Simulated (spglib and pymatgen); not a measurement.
Film: PrIn5Ir, P4/mmm (No. 123), a = b = 4.6902 Å, c = 7.5987 Å, α = β = γ = 90.00°.

Substrate: TiO2, P4₂/mnm (No. 136), a = b = 4.5998 Å, c = 2.9592 Å, α = β = γ = 90.00°; face (001).

Q: Find a small coincidence cell for low-index faces of PrIn5Ir on TiO2 (001), and its misfit.

A: One answer among several that fit: lattice matching after Zur and McGill, cells up to 250 Å², about 3 % in length and 1 % in angle, strain as put on the film; geometry alone, chemistry at the interface ignored.

```
film face  film meshes  substrate meshes  area (Å²)  side 1 (Å)  side 2 (Å)  angle (°)  strain 1 (%)  strain 2 (%)
---------  -----------  ----------------  ---------  ----------  ----------  ---------  ------------  ------------
(001)                1                 1       21.2        4.60        4.60       90.0          -1.9          -1.9
(100)                3                 5      105.8        4.60       23.00       90.0          -1.9          +0.9
(110)             none                 –          –           –           –          –             –             –
(101)                1                 2       42.3        4.60        9.20       90.0          -1.9          +3.0
```

TiO2: Coordinates from mp-2657 of the Materials Project (computed, not measured).

Structure: Materials Project mp-1078092, relaxed with DFT. Worked out with spglib and pymatgen to 0.01 Å.
